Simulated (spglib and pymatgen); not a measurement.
Space group C2/m (No. 12); a = 13.3227 Å, b = 3.9576 Å, c = 11.9013 Å, α = γ = 90.00°, β = 118.60°

| atom | site | symmetry | x | y | z |
|---|---|---|---|---|---|
| Gd | 4i | m | 0.1211 | 0.0000 | 0.4396 |
| Gd | 4i | m | 0.1538 | 0.5000 | 0.2048 |
| Gd | 4i | m | 0.3709 | 0.5000 | 0.0973 |
| Bi | 4i | m | 0.3806 | 0.0000 | 0.3199 |
| O | 4i | m | 0.3100 | 0.0000 | 0.5914 |
| O | 4i | m | 0.1620 | 0.5000 | 0.0131 |
| O | 4i | m | 0.0630 | 0.0000 | 0.1953 |

Question: Generate every atomic position in the conventional cell.

Answer: 28 atoms, in fractional coordinates:

```
atom       x       y       z
----  ------  ------  ------
Gd    0.1211  0.0000  0.4396
Gd    0.3789  0.5000  0.5604
Gd    0.6211  0.5000  0.4396
Gd    0.8789  0.0000  0.5604
Gd    0.1538  0.5000  0.2048
Gd    0.3462  0.0000  0.7952
Gd    0.6538  0.0000  0.2048
Gd    0.8462  0.5000  0.7952
Gd    0.1291  0.0000  0.9027
Gd    0.3709  0.5000  0.0973
Gd    0.6291  0.5000  0.9027
Gd    0.8709  0.0000  0.0973
Bi    0.1194  0.5000  0.6801
Bi    0.3806  0.0000  0.3199
Bi    0.6194  0.0000  0.6801
Bi    0.8806  0.5000  0.3199
O     0.1900  0.5000  0.4086
O     0.3100  0.0000  0.5914
O     0.6900  0.0000  0.4086
O     0.8100  0.5000  0.5914
O     0.1620  0.5000  0.0131
O     0.3380  0.0000  0.9869
O     0.6620  0.0000  0.0131
O     0.8380  0.5000  0.9869
O     0.0630  0.0000  0.1953
O     0.4370  0.5000  0.8047
O     0.5630  0.5000  0.1953
O     0.9370  0.0000  0.8047
```

The structure is the DFT-relaxed one (GGA, GGA+U or r2SCAN) of Materials Project entry mp-1103896. Analysis: spglib and pymatgen, 0.01 Å.
